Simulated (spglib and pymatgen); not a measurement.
```
CELL_PARAMETERS angstrom
      6.63283     0.00000     0.00000
     -3.31641     5.74420     0.00000
      0.00000     0.00000     5.15820
ATOMIC_POSITIONS crystal
  Ho 0.33333 0.66667 0.75000
  Ho 0.66667 0.33333 0.25000
  Mg 0.32712 0.16356 0.75000
  Mg 0.67288 0.83644 0.25000
  Mg 0.16356 0.32712 0.25000
  Mg 0.83644 0.67288 0.75000
  Mg 0.83644 0.16356 0.75000
  Mg 0.16356 0.83644 0.25000
```

**Question.** What is the symmetry of this crystal? Give space group, standard cell and sites.

**Answer.** Hexagonal, point group 6/mmm, Pearson symbol hP8; the primitive cell holds 8 atoms. Sites, in one of the equivalent choices of origin:

Space group P6₃/mmc (No. 194); a = b = 6.6328 Å, c = 5.1582 Å, α = β = 90.00°, γ = 120.00°

```tsv
atom	site	symmetry	x	y	z
Ho	2d	-6m2	0.6667	0.3333	0.2500
Mg	6h	mm2	0.1636	0.3271	0.2500
```

The structure is the DFT-relaxed one (GGA, GGA+U or r2SCAN) of Materials Project entry mp-1184888. By spglib and pymatgen, symprec 0.01 Å.
